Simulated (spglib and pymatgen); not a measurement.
Space group P4/mbm (No. 127); a = 7.3337 Å, b = 7.3337 Å, c = 3.7042 Å, α = 90.00°, β = 90.00°, γ = 90.00°

```tsv
atom	site	symmetry	x	y	z
Zr	2a	4/m..	0.0000	0.0000	0.0000
Zr	4h	m.2m	0.3235	0.1765	0.5000
Ga	4g	m.2m	0.1230	0.3770	0.0000
```

Q: List the strongest reflections for Cu Kα radiation (λ = 1.54184 Å).

A: Simulated powder pattern, Cu Kα, λ = 1.54184 Å (kinematic, ideal powder, no thermal factors, no anomalous dispersion; the 30 strongest lines at most, above 1 %, up to 2θ = 90°):

```json
[
 {"2θ (°)": "29.64", "d (Å)": "3.014", "I/Imax (%)": "4.6", "hkl": "(111)"},
 {"2θ (°)": "34.41", "d (Å)": "2.606", "I/Imax (%)": "46", "hkl": "(201)"},
 {"2θ (°)": "34.59", "d (Å)": "2.593", "I/Imax (%)": "14", "hkl": "(220)"},
 {"2θ (°)": "36.59", "d (Å)": "2.456", "I/Imax (%)": "100", "hkl": "(211)"},
 {"2θ (°)": "38.83", "d (Å)": "2.319", "I/Imax (%)": "46", "hkl": "(310)"},
 {"2θ (°)": "44.55", "d (Å)": "2.034", "I/Imax (%)": "9.5", "hkl": "(320)"},
 {"2θ (°)": "46.18", "d (Å)": "1.966", "I/Imax (%)": "6.4", "hkl": "(311)"},
 {"2θ (°)": "49.19", "d (Å)": "1.852", "I/Imax (%)": "17", "hkl": "(002)"},
 {"2θ (°)": "51.24", "d (Å)": "1.783", "I/Imax (%)": "4.4", "hkl": "(321)"},
 {"2θ (°)": "51.37", "d (Å)": "1.779", "I/Imax (%)": "9.2", "hkl": "(410)"},
 {"2θ (°)": "52.97", "d (Å)": "1.729", "I/Imax (%)": "3.7", "hkl": "(330)"},
 {"2θ (°)": "56.08", "d (Å)": "1.640", "I/Imax (%)": "3.7", "hkl": "(420)"},
 {"2θ (°)": "57.48", "d (Å)": "1.603", "I/Imax (%)": "11", "hkl": "(411)"},
 {"2θ (°)": "58.96", "d (Å)": "1.566", "I/Imax (%)": "9.2", "hkl": "(331)"},
 {"2θ (°)": "61.53", "d (Å)": "1.507", "I/Imax (%)": "5.0", "hkl": "(222)"},
 {"2θ (°)": "64.37", "d (Å)": "1.447", "I/Imax (%)": "20", "hkl": "(312)"},
 {"2θ (°)": "68.52", "d (Å)": "1.369", "I/Imax (%)": "5.0", "hkl": "(322)"},
 {"2θ (°)": "70.20", "d (Å)": "1.341", "I/Imax (%)": "14", "hkl": "(511)"},
 {"2θ (°)": "72.98", "d (Å)": "1.296", "I/Imax (%)": "3.7", "hkl": "(440)"},
 {"2θ (°)": "73.87", "d (Å)": "1.283", "I/Imax (%)": "6.1", "hkl": "(412)"},
 {"2θ (°)": "74.19", "d (Å)": "1.278", "I/Imax (%)": "8.4", "hkl": "(521)"},
 {"2θ (°)": "75.19", "d (Å)": "1.264", "I/Imax (%)": "2.5", "hkl": "(332)"},
 {"2θ (°)": "75.61", "d (Å)": "1.258", "I/Imax (%)": "2.5", "hkl": "(530)"},
 {"2θ (°)": "77.79", "d (Å)": "1.228", "I/Imax (%)": "2.8", "hkl": "(422)"},
 {"2θ (°)": "78.10", "d (Å)": "1.224", "I/Imax (%)": "4.8", "hkl": "(441)"},
 {"2θ (°)": "78.21", "d (Å)": "1.222", "I/Imax (%)": "3.1", "hkl": "(600)"},
 {"2θ (°)": "79.50", "d (Å)": "1.206", "I/Imax (%)": "2.4", "hkl": "(610)"},
 {"2θ (°)": "82.42", "d (Å)": "1.170", "I/Imax (%)": "3.7", "hkl": "(203)"},
 {"2θ (°)": "83.69", "d (Å)": "1.156", "I/Imax (%)": "8.8", "hkl": "(213)"},
 {"2θ (°)": "88.32", "d (Å)": "1.107", "I/Imax (%)": "5.7", "hkl": "(621)"}
]
```

Structure: Materials Project mp-30684, relaxed with DFT. (spglib and pymatgen; tolerance 0.01 Å.)
